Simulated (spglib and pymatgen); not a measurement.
Hg: one structure

```yaml
crystal:
  lattice:
    - [6.07405, 0.00000, 0.00000]
    - [0.00000, 6.48343, 0.00000]
    - [-2.49004, 0.00000, 5.72899]
  atoms:
    - { symbol: Hg, position: [0.00000, 0.00000, 0.00000] }
    - { symbol: Hg, position: [0.00000, 0.50000, 0.50000] }
    - { symbol: Hg, position: [0.58311, 0.35727, 0.73986] }
    - { symbol: Hg, position: [0.41689, 0.64273, 0.26014] }
    - { symbol: Hg, position: [0.41689, 0.85727, 0.76014] }
    - { symbol: Hg, position: [0.58311, 0.14273, 0.23986] }
```

Question: Give the reciprocal lattice vectors (with 2π) and the volume of the Brillouin zone.

Answer: rows in 1/Å:
```
1.0344  0.0000  0.4496
0.0000  0.9691  0.0000
0.0000  0.0000  1.0967
```

Zone volume 1.099 Å⁻³.

Question: How many irreducible k-points remain of a Γ-centred 8×8×8 mesh, with time reversal?

Answer: 170 of 512.

The structure is the DFT-relaxed one (GGA, GGA+U or r2SCAN) of Materials Project entry mp-1077098. By spglib and pymatgen, symprec 0.01 Å.
